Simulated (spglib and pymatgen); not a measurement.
# K2GeTe4 in P2₁/c

Space group P2₁/c (No. 14); a = 12.801 Å, b = 8.617 Å, c = 10.053 Å, α = γ = 90.00°, β = 104.25°

```tsv
atom	site	symmetry	x	y	z
K	4e	1	0.3466	0.0746	0.1945
K	4e	1	0.0455	0.4361	0.2126
Ge	4e	1	0.2567	0.6377	0.0373
Te	4e	1	0.5709	0.2708	0.0453
Te	4e	1	0.1162	0.8439	0.0300
Te	4e	1	0.2022	0.1396	0.4583
Te	4e	1	0.6505	0.0272	0.2184
```

Problem. Describe the stacking of atomic layers parallel to (100) and the surface mesh of an ideal cut.

Solution. Surface mesh 8.617 Å × 10.053 Å, angle 90.0°, area 86.62 Å². The stacking repeats (up to a lateral shift) every 12.407 Å. Layers (atoms within 0.1 Å grouped), per mesh:

```tsv
layer	height (Å)	atoms	gap to next (Å)
1	0.00	Te2	1.01
2	1.01	Te2 K2	1.13
3	2.14	Ge2	0.68
4	2.81	Te2	1.07
5	3.88	Te2	0.88
6	4.76	K2	1.13
7	5.89	K2	0.88
8	6.77	Te2	1.07
9	7.83	Te2	0.68
10	8.51	Ge2	1.13
11	9.64	K2 Te2	1.01
12	10.65	Te2	1.76
```

The structure is the DFT-relaxed one (GGA, GGA+U or r2SCAN) of Materials Project entry mp-28126. By spglib and pymatgen, symprec 0.01 Å.
